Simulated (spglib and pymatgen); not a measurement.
## Rb₂TlAgBr₆: a form to analyse

Space group Fm-3m (No. 225); a = b = c = 11.250 Å, α = β = γ = 90.00°

```json
[
 {"atom": "Rb", "site": "8c", "symmetry": "-43m", "x": "0.2500", "y": "0.2500", "z": "0.2500"},
 {"atom": "Tl", "site": "4a", "symmetry": "m-3m", "x": "0.0000", "y": "0.0000", "z": "0.0000"},
 {"atom": "Ag", "site": "4b", "symmetry": "m-3m", "x": "0.5000", "y": "0.5000", "z": "0.5000"},
 {"atom": "Br", "site": "24e", "symmetry": "4m.m", "x": "0.0000", "y": "0.0000", "z": "0.2516"}
]
```

### Question
Compute the powder pattern for Cu Kα radiation (λ = 1.54184 Å).

### Answer
Simulated powder pattern, Cu Kα, λ = 1.54184 Å (kinematic, ideal powder, no thermal factors, no anomalous dispersion; the 30 strongest lines at most, above 1 %, up to 2θ = 90°):

```json
[
 {"2θ (°)": "13.63", "d (Å)": "6.495", "I/Imax (%)": "6.4", "hkl": "(111)"},
 {"2θ (°)": "15.75", "d (Å)": "5.625", "I/Imax (%)": "52", "hkl": "(200)"},
 {"2θ (°)": "22.35", "d (Å)": "3.977", "I/Imax (%)": "52", "hkl": "(220)"},
 {"2θ (°)": "26.27", "d (Å)": "3.392", "I/Imax (%)": "5.4", "hkl": "(311)"},
 {"2θ (°)": "27.46", "d (Å)": "3.248", "I/Imax (%)": "26", "hkl": "(222)"},
 {"2θ (°)": "31.82", "d (Å)": "2.812", "I/Imax (%)": "100", "hkl": "(400)"},
 {"2θ (°)": "34.76", "d (Å)": "2.581", "I/Imax (%)": "3.2", "hkl": "(331)"},
 {"2θ (°)": "35.69", "d (Å)": "2.516", "I/Imax (%)": "28", "hkl": "(420)"},
 {"2θ (°)": "39.23", "d (Å)": "2.296", "I/Imax (%)": "25", "hkl": "(422)"},
 {"2θ (°)": "41.72", "d (Å)": "2.165", "I/Imax (%)": "2.0", "hkl": "(511)+(333)"},
 {"2θ (°)": "45.62", "d (Å)": "1.989", "I/Imax (%)": "72", "hkl": "(440)"},
 {"2θ (°)": "47.83", "d (Å)": "1.902", "I/Imax (%)": "2.1", "hkl": "(531)"},
 {"2θ (°)": "48.56", "d (Å)": "1.875", "I/Imax (%)": "15", "hkl": "(442)+(600)"},
 {"2θ (°)": "51.37", "d (Å)": "1.779", "I/Imax (%)": "11", "hkl": "(620)"},
 {"2θ (°)": "54.07", "d (Å)": "1.696", "I/Imax (%)": "11", "hkl": "(622)"},
 {"2θ (°)": "56.69", "d (Å)": "1.624", "I/Imax (%)": "25", "hkl": "(444)"},
 {"2θ (°)": "58.60", "d (Å)": "1.575", "I/Imax (%)": "1.3", "hkl": "(711)+(551)"},
 {"2θ (°)": "59.23", "d (Å)": "1.560", "I/Imax (%)": "6.6", "hkl": "(640)"},
 {"2θ (°)": "61.70", "d (Å)": "1.503", "I/Imax (%)": "13", "hkl": "(642)"},
 {"2θ (°)": "63.52", "d (Å)": "1.465", "I/Imax (%)": "1.9", "hkl": "(731)+(553)"},
 {"2θ (°)": "66.49", "d (Å)": "1.406", "I/Imax (%)": "12", "hkl": "(800)"},
 {"2θ (°)": "68.82", "d (Å)": "1.364", "I/Imax (%)": "8.5", "hkl": "(644)+(820)"},
 {"2θ (°)": "71.11", "d (Å)": "1.326", "I/Imax (%)": "6.4", "hkl": "(822)+(660)"},
 {"2θ (°)": "73.37", "d (Å)": "1.290", "I/Imax (%)": "4.2", "hkl": "(662)"},
 {"2θ (°)": "75.60", "d (Å)": "1.258", "I/Imax (%)": "32", "hkl": "(840)"},
 {"2θ (°)": "77.81", "d (Å)": "1.227", "I/Imax (%)": "6.0", "hkl": "(842)"},
 {"2θ (°)": "80.01", "d (Å)": "1.199", "I/Imax (%)": "3.1", "hkl": "(664)"},
 {"2θ (°)": "84.35", "d (Å)": "1.148", "I/Imax (%)": "25", "hkl": "(844)"},
 {"2θ (°)": "86.51", "d (Å)": "1.125", "I/Imax (%)": "3.0", "hkl": "(860)+(10 0 0)"},
 {"2θ (°)": "88.67", "d (Å)": "1.103", "I/Imax (%)": "7.6", "hkl": "(862)+(10 2 0)"}
]
```

The structure is the DFT-relaxed one (GGA, GGA+U or r2SCAN) of Materials Project entry mp-1111723. (spglib and pymatgen; tolerance 0.01 Å.)
